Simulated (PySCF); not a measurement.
Gas-phase reaction: AlH₃ + 3 AlCH₃ ⇌ Al(CH₃)₃ + 3 AlH

Computed with PySCF and rigid-rotor harmonic-oscillator thermochemistry at 1 bar. † marks an energy on the PBE0/def2-TZVP geometry and frequencies; other levels use their own. MP2 freezes the core. All species are closed-shell singlets. AlH₃, AlCH₃: computed as isolated molecules; such fragments, hydroxides, amides, oligomers or adducts are transient or little studied in the gas. MP2 isn't extrapolated to the basis-set limit.

MP2/def2-TZVPP† gives ΔH°(298 K) = 23 kJ.

Q: What do M06-2X/def2-TZVP†, r2SCAN/def2-TZVP†, PBE/def2-SVP give?

A: M06-2X/def2-TZVP†: 18 kJ; r2SCAN/def2-TZVP†: 27 kJ; PBE/def2-SVP: 27 kJ. For scale, ΔH°(298 K) is 23 kJ at this level, 16 kJ at ωB97M-V/def2-TZVP†, and runs from 13 to 30 kJ over the 18 levels computed.
